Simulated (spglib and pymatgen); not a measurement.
```
CELL_PARAMETERS angstrom
      6.09149     0.00000     0.00000
     -3.04574     5.27539     0.00000
      0.00000     0.00000    11.32119
ATOMIC_POSITIONS crystal
  Ba 0.66667 0.33333 0.20183
  Ba 0.66667 0.33333 0.79817
  Ba 0.00000 0.00000 0.32881
  Ba 0.00000 0.00000 0.67119
  Ba 0.33333 0.66667 0.00000
  Al 0.33333 0.66667 0.32590
  Al 0.33333 0.66667 0.67410
  Al 0.51052 0.02103 0.50000
  Al 0.51052 0.48948 0.50000
  Al 0.97897 0.48948 0.50000
  Pb 0.00000 0.00000 0.00000
```

### Question
Convert this structure to an XYZ file.

### Answer

```xyz
11
Lattice="6.0915 0.0000 0.0000 -3.0457 5.2754 0.0000 0.0000 0.0000 11.3212" Properties=species:S:1:pos:R:3 pbc="T T T"
Ba     3.0457     1.7585     2.2850
Ba     3.0457     1.7585     9.0362
Ba     0.0000     0.0000     3.7225
Ba     0.0000     0.0000     7.5987
Ba     0.0000     3.5169     0.0000
Al     0.0000     3.5169     3.6896
Al     0.0000     3.5169     7.6316
Al     3.0457     0.1109     5.6606
Al     1.6190     2.5822     5.6606
Al     4.4725     2.5822     5.6606
Pb     0.0000     0.0000     0.0000
```

Coordinates from mp-568809 of the Materials Project (computed, not measured). Worked out with spglib and pymatgen to 0.01 Å.
